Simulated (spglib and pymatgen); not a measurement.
Total pair distribution g(r) of the ideal crystal, all pairs weighted alike, broadened by a Gaussian of σ = 0.08 Å:

| r (Å) | g(r) |
|---|---|
| 2.4 | 0.00 |
| 2.5 | 0.06 |
| 2.6 | 0.84 |
| 2.7 | 2.43 |
| 2.8 | 1.50 |
| 2.9 | 0.43 |
| 3.0 | 1.44 |
| 3.1 | 1.78 |
| 3.2 | 0.46 |
| 3.3 | 0.03 |
| 3.4 | 0.00 |
| 3.5 | 0.00 |
| 3.6 | 0.02 |
| 3.7 | 0.45 |
| 3.8 | 2.09 |
| 3.9 | 2.24 |
| 4.0 | 2.58 |
| 4.1 | 4.44 |
| 4.2 | 2.34 |
| 4.3 | 1.95 |
| 4.4 | 1.43 |
| 4.5 | 0.24 |
| 4.6 | 0.01 |
| 4.7 | 0.00 |
| 4.8 | 0.06 |
| 4.9 | 0.73 |
| 5.0 | 1.94 |
| 5.1 | 1.08 |
| 5.2 | 0.13 |
| 5.3 | 0.06 |
| 5.4 | 0.27 |
| 5.5 | 0.25 |
| 5.6 | 0.16 |
| 5.7 | 1.11 |
| 5.8 | 2.19 |
| 5.9 | 0.92 |
| 6.0 | 0.14 |

### Question
Which structure gives this pair distribution?
A) Cs2TlBiCl6, Fm-3m (No. 225), a = b = c = 11.5821 Å, α = β = γ = 90.00°
B) Cs2LiBiCl6, Fm-3m (No. 225), a = b = c = 10.7555 Å, α = β = γ = 90.00°
C) Cs2RbTlCl6, Fm-3m (No. 225), a = b = c = 11.4937 Å, α = β = γ = 90.00°
D) Cs2KTlCl6, Fm-3m (No. 225), a = b = c = 11.2909 Å, α = β = γ = 90.00°

### Answer
A, Cs2TlBiCl6, Fm-3m (No. 225), a = b = c = 11.5821 Å, α = β = γ = 90.00°

Other candidates: Cs2KTlCl6, DFT-relaxed, Materials Project mp-1113029; Cs2LiBiCl6, DFT-relaxed, Materials Project mp-1111851; Cs2RbTlCl6, DFT-relaxed, Materials Project mp-1112004.

Coordinates from mp-1112109 of the Materials Project (computed, not measured). Analysis: spglib and pymatgen, 0.01 Å.
